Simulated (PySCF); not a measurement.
Gas-phase reaction: 2 SiH₂F + SiF₄ ⇌ 2 SiF₃ + SiH₄

Method: PySCF energies (xtb for GFN2) plus ideal-gas RRHO corrections (1 bar). † marks an energy on the PBE0/def2-TZVP geometry and frequencies; other levels use their own. MP2 freezes the core. Open shells (unrestricted): SiH₂F (multiplicity 2), SiF₃ (multiplicity 2); the rest are closed-shell singlets. GFN2 has no spin-polarisation term. SiH₂F: computed as isolated molecules; such fragments, hydroxides, amides, oligomers or adducts are transient or little studied in the gas. MP2 isn't extrapolated to the basis-set limit.

GFN2-xTB gives ΔH°(298 K) = 86 kJ.

What do MP2/def2-TZVPP†, PBE0/def2-SVP†, ωB97M-V/def2-TZVP† give?

MP2/def2-TZVPP†: 7 kJ; PBE0/def2-SVP†: 10 kJ; ωB97M-V/def2-TZVP†: 11 kJ. For scale, ΔH°(298 K) is 86 kJ at this level, 11 kJ at ωB97M-V/def2-TZVP†, and runs from -2 to 86 kJ over the 20 levels computed († marks an energy on the PBE0/def2-TZVP geometry).
